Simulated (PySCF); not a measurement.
Gas-phase reaction: 2 HNCO = 2 HCN + O2

Computed with PySCF and rigid-rotor harmonic-oscillator thermochemistry at 1 bar. 'Table' is the NASA 1993 thermochemical table (part measured, part estimated). After a fit of one offset per element over all species, the range-separated, M06-2X, PBE0/def2-QZVP and CCSD(T)/def2-TZVPP enthalpies, where run, lie to one side of the table for HNCO (-25 kJ/mol): a fault of the table's entry, another state or a shared error of the levels is possible; this was not checked at source. † marks an energy on the PBE0/def2-TZVP geometry and frequencies; other levels use their own. MP2 freezes the core. Open shells (unrestricted): O2 (multiplicity 3); the rest are closed-shell singlets. B3LYP is the form with VWN-RPA correlation. For this reaction the table lies outside the span of B3LYP, CCSD(T), M06-2X, MP2, PBE0, r2SCAN, ωB97M-V, ωB97X-V in their largest bases here; which side is off was not settled. MP2 isn't extrapolated to the basis-set limit; its ΔH°(298 K) is 496.8 kJ in def2-SVP and 514.9 kJ in def2-TZVPP. The harmonic model lacks anharmonicity and excited electronic states, which grow with temperature; levels with a mode under 35 cm⁻¹ are left out. The table's entry may be an old estimate for HNCO (not checked at source).

ΔH° and ΔS° at 298 K: table 473 kJ, 132 J/K; B3LYP/def2-TZVP† 510 kJ, 131 J/K; BLYP/def2-TZVP† 500 kJ, 131 J/K; M06-2X/def2-TZVP† 513 kJ, 131 J/K; MP2/def2-SVP† 497 kJ, 131 J/K; PBE/def2-SVP 557 kJ, 130 J/K.

With the heat capacities included, give log10 K at 800, 1000, 1400, 1600, 2000 K for each.


```json
[
 {"T (K)": "800", "table": "-23.9", "B3LYP/def2-TZVP†": "-26.4", "BLYP/def2-TZVP†": "-25.7", "M06-2X/def2-TZVP†": "-26.6", "MP2/def2-SVP†": "-25.5", "PBE/def2-SVP": "-29.5"},
 {"T (K)": "1000", "table": "-17.7", "B3LYP/def2-TZVP†": "-19.7", "BLYP/def2-TZVP†": "-19.2", "M06-2X/def2-TZVP†": "-19.9", "MP2/def2-SVP†": "-19.0", "PBE/def2-SVP": "-22.2"},
 {"T (K)": "1400", "table": "-10.6", "B3LYP/def2-TZVP†": "-12.1", "BLYP/def2-TZVP†": "-11.7", "M06-2X/def2-TZVP†": "-12.2", "MP2/def2-SVP†": "-11.6", "PBE/def2-SVP": "-13.9"},
 {"T (K)": "1600", "table": "-8.3", "B3LYP/def2-TZVP†": "-9.7", "BLYP/def2-TZVP†": "-9.4", "M06-2X/def2-TZVP†": "-9.8", "MP2/def2-SVP†": "-9.3", "PBE/def2-SVP": "-11.3"},
 {"T (K)": "2000", "table": "-5.2", "B3LYP/def2-TZVP†": "-6.4", "BLYP/def2-TZVP†": "-6.1", "M06-2X/def2-TZVP†": "-6.5", "MP2/def2-SVP†": "-6.0", "PBE/def2-SVP": "-7.7"}
]
```
Ten kJ in ΔG° is worth 0.65 decades in K at 800 K and 0.26 at 2000 K. Holding ΔH° and ΔS° at their 298 K values would give -5.5 (table), -6.5 (B3LYP/def2-TZVP†), -6.2 (BLYP/def2-TZVP†) at 2000 K.
